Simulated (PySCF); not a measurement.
C₃H₈B₃O₃, doublet, at a GFN2-xTB geometry; PBE0/STO-3G (PySCF).

Input for PySCF:
```python
from pyscf import gto, scf, dft

mol = gto.Mole()
mol.atom = '''
    C    -0.261007    2.933946    0.245819
    B    -0.126113    1.421067    0.118059
    O    -1.236418    0.632790   -0.084690
    B    -1.123696   -0.721225   -0.201646
    C    -2.413224   -1.617526   -0.440657
    O     0.116179   -1.293138   -0.113009
    B     1.237657   -0.534909    0.090282
    C     2.664624   -1.222527    0.208577
    O     1.108716    0.817483    0.203301
    H    -1.211081    3.434107    0.183200
    H     0.587137    3.575838    0.405034
    H    -2.880369   -1.370894   -1.390886
    H    -2.175211   -2.676126   -0.446199
    H    -3.159246   -1.437553    0.328858
    H     3.445096   -0.599204   -0.217203
    H     2.918142   -1.378994    1.254849
    H     2.686115   -2.192274   -0.278377
'''
mol.basis = 'sto-3g'
mol.charge = 0
mol.spin = 1
mol.verbose = 5
mol.build()

mf = dft.UKS(mol)
mf.xc = 'pbe0'
mf.grids.radi_method = dft.radi.mura_knowles
mf.kernel()
mf.analyze()
```

**Question.** Predict the main parts of the log of this PySCF run.

**Answer.** 
```
PySCF version 2.14.0

[INPUT] verbose = 5
[INPUT] max_memory = 4000
[INPUT] num. atoms = 17
[INPUT] num. electrons = 65
[INPUT] charge = 0
[INPUT] spin (= nelec alpha-beta = 2S) = 1
[INPUT] symmetry False subgroup None
[INPUT] Mole.unit = angstrom
[INPUT] Symbol           X                Y                Z      unit          X                Y                Z       unit  Magmom
[...]
[INPUT] ---------------- BASIS SET ----------------
[INPUT] l, kappa, [nprim/nctr], expnt,             c_1 c_2 ...
[INPUT] H
[...]
                                0.62391373        0.53532814
                                0.1688554         0.44463454
[INPUT] O
[...]
                                23.808861         0.53532814
                                6.4436083         0.44463454
[...]
                                1.1695961         0.39951283
                                0.380389          0.70011547
[...]
                                1.1695961         0.60768372
                                0.380389          0.39195739
[INPUT] B
[...]
                                8.8873622         0.53532814
                                2.405267          0.44463454
[...]
                                0.5198205         0.39951283
                                0.1690618         0.70011547
[...]
                                0.5198205         0.60768372
                                0.1690618         0.39195739
[INPUT] C
[...]
                                13.045096         0.53532814
                                3.5305122         0.44463454
[...]
                                0.6834831         0.39951283
                                0.2222899         0.70011547
[...]
                                0.6834831         0.60768372
                                0.2222899         0.39195739

nuclear repulsion = 404.364798474342
number of shells = 35
number of NR pGTOs = 159
number of NR cGTOs = 53
basis = sto-3g
ecp = {}

******** <class 'pyscf.dft.uks.UKS'> ********
method = UKS
initial guess = minao
damping factor = 0
level_shift factor = 0
DIIS = <class 'pyscf.scf.diis.CDIIS'>
diis_start_cycle = 1
diis_space = 8
diis_damp = 0
SCF conv_tol = 1e-09
SCF conv_tol_grad = None
SCF max_cycles = 50
direct_scf = True
direct_scf_tol = 1e-13
number electrons alpha = 33  beta = 32
XC library pyscf.dft.libxc version 7.1.2
    S. Lehtola, C. Steigemann, M. J. T. Oliveira, and M. A. L. Marques,  SoftwareX 7, 1–5 (2018)
XC functionals = pbe0
    C. Adamo and V. Barone,  J. Chem. Phys. 110, 6158 (1999)
    M. Ernzerhof and G. E. Scuseria,  J. Chem. Phys. 110, 5029 (1999)
radial grids: Mura-Knowles [JCP 104, 9848 (1996); DOI:10.1063/1.471749] log3 quadrature radial grids
becke partition: Becke, JCP 88, 2547 (1988); DOI:10.1063/1.454033
pruning grids: <function nwchem_prune>
grids dens level: 3
symmetrized grids: False
atomic radii adjust function: <function treutler_atomic_radii_adjust>
small_rho_cutoff = 0
Set gradient conv threshold to 3.16228e-05
atom C rad-grids = 75, ang-grids = [ 50  50  50  50  50  50  50  50  50  50  50  50  50  50  50  50  50  50
  50  50  50  50  50  50  50  50  86  86  86  86  86  86  86  86  86  86
  86 266 266 266 266 266 266 266 302 302 302 302 302 302 302 302 302 302
 302 302 302 302 302 302 302 302 302 266 266 266 266 266 266 266 266 266
 266 266 266]
atom B rad-grids = 75, ang-grids = [ 50  50  50  50  50  50  50  50  50  50  50  50  50  50  50  50  50  50
  50  50  50  50  50  50  50  50  50  50  86  86  86  86  86  86  86  86
  86  86  86 266 266 266 266 266 266 266 266 302 302 302 302 302 302 302
 302 302 302 302 302 302 302 302 302 302 302 266 266 266 266 266 266 266
 266 266 266]
atom O rad-grids = 75, ang-grids = [ 50  50  50  50  50  50  50  50  50  50  50  50  50  50  50  50  50  50
  50  50  50  50  50  50  50  86  86  86  86  86  86  86  86  86  86 266
 266 266 266 266 266 266 302 302 302 302 302 302 302 302 302 302 302 302
 302 302 302 302 302 302 302 266 266 266 266 266 266 266 266 266 266 266
 266 266 266]
atom H rad-grids = 50, ang-grids = [ 50  50  50  50  50  50  50  50  50  50  50  50  50  50  50  50  86  86
  86  86 266 266 266 266 266 302 302 302 302 302 302 302 302 302 302 302
 302 302 266 266 266 266 266 266 266 266 266 266 266 266]
tot_boxes 4693, boxes in each direction [17 17 11]
Padding 2 grids
tot grids = 193864
nelec by numeric integration = [32.21765318 32.21765318]
E1 = -1359.393991222091  E2 = 539.9470939048506  Ecoul = 596.9378271566513  Exc = -56.99073325180074
init E= -415.082098842898
cond(S) = 10.982620395717664

  alpha mo_energy =
[-1.93494010e+01 -1.93481360e+01 -1.93478876e+01 -1.01635236e+01
 -1.01635088e+01 -1.01353967e+01 -6.64211999e+00 -6.64165824e+00
 -6.64108195e+00 -1.33478982e+00 -1.22904974e+00 -1.22820067e+00
 -8.87334839e-01 -8.78321307e-01 -8.32333478e-01 -6.94300562e-01
 -6.85071488e-01 -6.42594891e-01 -6.01357712e-01 -5.56742089e-01
 -4.87694409e-01 -4.77748163e-01 -4.76591260e-01 -4.75821617e-01
 -4.59858696e-01 -4.58684716e-01 -4.57240262e-01 -4.54659093e-01
 -4.50141190e-01 -4.44587408e-01 -3.94592511e-01 -3.85658852e-01
 -2.18609818e-01 -1.22483304e-02  1.93612601e-02  8.37046745e-02
  2.07807126e-01  2.24747098e-01  2.32051132e-01  3.20050278e-01
  3.25149914e-01  3.34814853e-01  3.54972836e-01  3.55511636e-01
  3.61022686e-01  3.82815702e-01  3.83286345e-01  4.36399071e-01
  4.44410307e-01  4.59765112e-01  5.01943620e-01  5.09307912e-01
  6.02904505e-01]
  beta  mo_energy =
[-1.93494010e+01 -1.93481360e+01 -1.93478876e+01 -1.01635236e+01
 -1.01635088e+01 -1.01353967e+01 -6.64211999e+00 -6.64165824e+00
 -6.64108195e+00 -1.33478982e+00 -1.22904974e+00 -1.22820067e+00
 -8.87334839e-01 -8.78321307e-01 -8.32333478e-01 -6.94300562e-01
 -6.85071488e-01 -6.42594891e-01 -6.01357712e-01 -5.56742089e-01
 -4.87694409e-01 -4.77748163e-01 -4.76591260e-01 -4.75821617e-01
 -4.59858696e-01 -4.58684716e-01 -4.57240262e-01 -4.54659093e-01
 -4.50141190e-01 -4.44587408e-01 -3.94592511e-01 -3.85658852e-01
[...]
converged SCF energy = -413.786062946257  <S^2> = 0.75448247  2S+1 = 2.0044775
Total Energy =                        -413.786062946256664
[...]
1 B 2pz          0.03817  -0.05057   0.05701
2 O 1s          -0.00203   0.00306  -0.00029
2 O 2s           0.10557  -0.16744   0.01430
2 O 2px          0.03367  -0.06885   0.13996
2 O 2py         -0.20129  -0.06113   0.29025
2 O 2pz         -0.01520  -0.01374   0.04374
3 B 1s           0.00165   0.00411  -0.00019
3 B 2s          -0.08960  -0.17921   0.00953
3 B 2px          0.17392  -0.15697  -0.23524
3 B 2py         -0.23231   0.26659   0.32838
3 B 2pz         -0.00245   0.00712   0.00429
4 C 1s          -0.00058  -0.00145   0.00004
4 C 2s           0.02233   0.06070  -0.00082
4 C 2px         -0.06455   0.16005   0.07440
4 C 2py          0.16763  -0.10972  -0.11947
4 C 2pz          0.00948   0.00967  -0.00307
5 O 1s           0.00225  -0.00008  -0.00001
5 O 2s          -0.12799   0.00403   0.00040
5 O 2px         -0.00330  -0.33429  -0.29535
5 O 2py         -0.00679  -0.02534  -0.02318
5 O 2pz         -0.00061  -0.04032  -0.03608
6 B 1s           0.00158  -0.00413   0.00021
6 B 2s          -0.08562   0.18117  -0.01029
6 B 2px         -0.12600  -0.09833  -0.17271
6 B 2py         -0.27124  -0.27839  -0.36232
6 B 2pz         -0.04025  -0.03846  -0.05453
7 C 1s          -0.00050   0.00146  -0.00006
7 C 2s           0.01871  -0.06066   0.00227
7 C 2px          0.04634   0.13801   0.05542
7 C 2py          0.18032   0.11892   0.12931
7 C 2pz          0.01988   0.03517   0.01818
8 O 1s          -0.00221  -0.00298   0.00027
8 O 2s           0.11483   0.16313  -0.01344
8 O 2px         -0.00134  -0.07703   0.19020
8 O 2py         -0.20451   0.05537  -0.26540
8 O 2pz         -0.02022  -0.00405  -0.00354
9 H 1s          -0.09148   0.24323  -0.13008
10 H 1s         -0.10304  -0.23947   0.13014
11 H 1s         -0.04436   0.04734   0.03057
12 H 1s          0.11392  -0.12159  -0.07660
13 H 1s         -0.05913   0.05951   0.04016
14 H 1s         -0.09362  -0.08062  -0.06118
15 H 1s         -0.00738  -0.01381  -0.00665
16 H 1s          0.10888   0.10443   0.06952

To work with the spin densities directly, `use mulliken_meta_spin()` only printing them here.

 ** Mulliken spin pop alpha/beta on meta-lowdin orthogonal AOs **
 ** Mulliken Spin Density (per AO)  **
spin_pop of  0 C 1s       -0.00002
spin_pop of  0 C 2s        0.04471
spin_pop of  0 C 2px       0.03607
spin_pop of  0 C 2py       0.02836
spin_pop of  0 C 2pz       0.83397
spin_pop of  1 B 1s       -0.00001
spin_pop of  1 B 2s       -0.01114
spin_pop of  1 B 2px      -0.00101
spin_pop of  1 B 2py      -0.01509
spin_pop of  1 B 2pz       0.03453
spin_pop of  2 O 1s       -0.00000
spin_pop of  2 O 2s        0.00096
spin_pop of  2 O 2px       0.00131
spin_pop of  2 O 2py       0.00124
spin_pop of  2 O 2pz       0.05061
spin_pop of  3 B 1s       -0.00000
spin_pop of  3 B 2s       -0.00107
spin_pop of  3 B 2px      -0.00064
spin_pop of  3 B 2py      -0.00146
spin_pop of  3 B 2pz      -0.00652
spin_pop of  4 C 1s       -0.00000
spin_pop of  4 C 2s        0.00005
spin_pop of  4 C 2px       0.00014
spin_pop of  4 C 2py       0.00008
spin_pop of  4 C 2pz       0.00015
spin_pop of  5 O 1s       -0.00000
spin_pop of  5 O 2s        0.00061
spin_pop of  5 O 2px       0.00109
spin_pop of  5 O 2py       0.00031
spin_pop of  5 O 2pz       0.02239
spin_pop of  6 B 1s       -0.00000
spin_pop of  6 B 2s       -0.00107
spin_pop of  6 B 2px      -0.00060
spin_pop of  6 B 2py      -0.00148
spin_pop of  6 B 2pz      -0.00647
spin_pop of  7 C 1s       -0.00000
spin_pop of  7 C 2s        0.00005
spin_pop of  7 C 2px       0.00015
spin_pop of  7 C 2py       0.00006
spin_pop of  7 C 2pz       0.00012
spin_pop of  8 O 1s       -0.00000
spin_pop of  8 O 2s        0.00094
spin_pop of  8 O 2px       0.00140
spin_pop of  8 O 2py       0.00113
spin_pop of  8 O 2pz       0.05012
spin_pop of  9 H 1s       -0.03165
spin_pop of  10 H 1s       -0.03165
spin_pop of  11 H 1s       -0.00015
spin_pop of  12 H 1s       -0.00006
spin_pop of  13 H 1s       -0.00013
spin_pop of  14 H 1s       -0.00008
spin_pop of  15 H 1s       -0.00017
spin_pop of  16 H 1s       -0.00007
 ** Mulliken Spin Density (per atom)  **
spin density of  0 C =      0.94309
spin density of  1 B =      0.00728
spin density of  2 O =      0.05412
spin density of  3 B =     -0.00969
spin density of  4 C =      0.00041
spin density of  5 O =      0.02440
spin density of  6 B =     -0.00962
spin density of  7 C =      0.00038
spin density of  8 O =      0.05360
spin density of  9 H =     -0.03165
spin density of  10 H =     -0.03165
spin density of  11 H =     -0.00015
spin density of  12 H =     -0.00006
spin density of  13 H =     -0.00013
spin density of  14 H =     -0.00008
spin density of  15 H =     -0.00017
spin density of  16 H =     -0.00007
 ** Mulliken pop alpha/beta on meta-lowdin orthogonal AOs **
 ** Mulliken pop       alpha | beta **
In total            33.00000 | 32.00000
 ** Mulliken atomic charges   ( Nelec_alpha | Nelec_beta ) **
charge of  0C =     -0.11630  (     3.52970      2.58660 )
charge of  1B =      0.10406  (     2.45161      2.44433 )
charge of  2O =     -0.08201  (     4.06807      4.01394 )
charge of  3B =      0.14489  (     2.42271      2.43240 )
charge of  4C =     -0.23478  (     3.11760      3.11718 )
charge of  5O =     -0.08413  (     4.05427      4.02987 )
charge of  6B =      0.14498  (     2.42270      2.43232 )
charge of  7C =     -0.23473  (     3.11756      3.11717 )
charge of  8O =     -0.08170  (     4.06765      4.01405 )
charge of  9H =      0.05312  (     0.45761      0.48926 )
charge of  10H =      0.05313  (     0.45761      0.48926 )
charge of  11H =      0.05678  (     0.47153      0.47168 )
charge of  12H =      0.05364  (     0.47315      0.47321 )
charge of  13H =      0.05627  (     0.47180      0.47193 )
charge of  14H =      0.05484  (     0.47254      0.47262 )
charge of  15H =      0.05754  (     0.47114      0.47131 )
charge of  16H =      0.05439  (     0.47277      0.47284 )
Dipole moment(X, Y, Z, Debye): -0.06398,  0.55849,  0.07671
```
